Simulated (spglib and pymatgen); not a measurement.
**Ba3ZnIrRuO9: a form to analyse**

Space group P-3m1 (No. 164); a = b = 5.854 Å, c = 14.348 Å, α = β = 90.00°, γ = 120.00°

```
atom  site  symmetry       x       y       z
----  ----  --------  ------  ------  ------
Ba      2c       3m.  0.0000  0.0000  0.2490
Ba      2d       3m.  0.6667  0.3333  0.4135
Ba      2d       3m.  0.6667  0.3333  0.0850
Zn      1b      -3m.  0.0000  0.0000  0.5000
Zn      1a      -3m.  0.0000  0.0000  0.0000
Ru      2d       3m.  0.3333  0.6667  0.3425
Ir      2d       3m.  0.3333  0.6667  0.1601
O       6i       .m.  0.0234  0.5117  0.2503
O       6i       .m.  0.1721  0.3442  0.0839
O       6i       .m.  0.1725  0.3450  0.4158
```

Primitive lattice vectors (Å):
```
 5.8542   0.0000   0.0000
-2.9271   5.0698   0.0000
 0.0000   0.0000  14.3476
```

### Question
Compute the reciprocal basis b1, b2, b3 (a_i·b_j = 2π δ_ij).

### Answer
rows in 1/Å:
```
1.0733  0.6197  0.0000
0.0000  1.2393  0.0000
0.0000  0.0000  0.4379
```

Zone volume 0.5825 Å⁻³.

### Question
Reduce the Γ-centred 5×5×2 Monkhorst–Pack mesh by symmetry and time reversal: how many points are left?

### Answer
10 of 50.

Structure: Materials Project mp-1228233, relaxed with DFT. Analysis: spglib and pymatgen, 0.01 Å.
